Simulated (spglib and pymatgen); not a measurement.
Space group Pnma (No. 62); a = 6.797 Å, b = 4.106 Å, c = 7.906 Å, α = 90.00°, β = 90.00°, γ = 90.00°

```
atom  site  symmetry       x       y       z
----  ----  --------  ------  ------  ------
Tm      4c       .m.  0.4624  0.2500  0.1790
Al      4c       .m.  0.1341  0.7500  0.0595
Rh      4c       .m.  0.2378  0.2500  0.8768
```

All Rh atoms are moved by 0.15 Å along [010], the rest is kept.

Question: Which space group has the crystal after this change?

Answer: Orthorhombic, point group mm2 (order 4, from 8), Pearson symbol oP12. Sites in one of the equivalent settings:

Space group Pna2₁ (No. 33); a = 6.7965 Å, b = 7.9063 Å, c = 4.1063 Å, α = β = γ = 90.00°

| atom | site | symmetry | x | y | z |
|---|---|---|---|---|---|
| Tm | 4a | 1 | 0.4624 | 0.1790 | 0.2500 |
| Al | 4a | 1 | 0.1341 | 0.0595 | 0.7500 |
| Rh | 4a | 1 | 0.2378 | 0.8768 | 0.2135 |

Structure: Materials Project mp-568685, relaxed with DFT. Worked out with spglib and pymatgen to 0.01 Å.
